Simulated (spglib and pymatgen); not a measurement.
Film: NdMgPt, P-62m (No. 189), a = b = 7.5340 Å, c = 4.1296 Å, α = β = 90.00°, γ = 120.00°.

Substrate: Al2O3, R-3c, hexagonal axes (No. 167), a = b = 4.8050 Å, c = 13.1162 Å, α = β = 90.00°, γ = 120.00°; face (110).

Question: How well do low-index faces of NdMgPt match Al2O3 (110)? Give a small common cell within about 3 % in length and 1 % in angle.

Answer: One answer among several that fit: lattice matching after Zur and McGill, cells up to 250 Å², about 3 % in length and 1 % in angle, strain as put on the film; geometry alone, chemistry at the interface ignored.

```tsv
film face	film meshes	substrate meshes	area (Å²)	side 1 (Å)	side 2 (Å)	angle (°)	strain 1 (%)	strain 2 (%)
(001)	none	–	–	–	–	–	–	–
(100)	none	–	–	–	–	–	–	–
(110)	2	3	109.2	8.32	13.12	90.0	+0.8	+0.5
(101)	none	–	–	–	–	–	–	–
```

Al2O3: The structure is the DFT-relaxed one (GGA, GGA+U or r2SCAN) of Materials Project entry mp-1143.

The structure is the DFT-relaxed one (GGA, GGA+U or r2SCAN) of Materials Project entry mp-11091. Analysis: spglib and pymatgen, 0.01 Å.
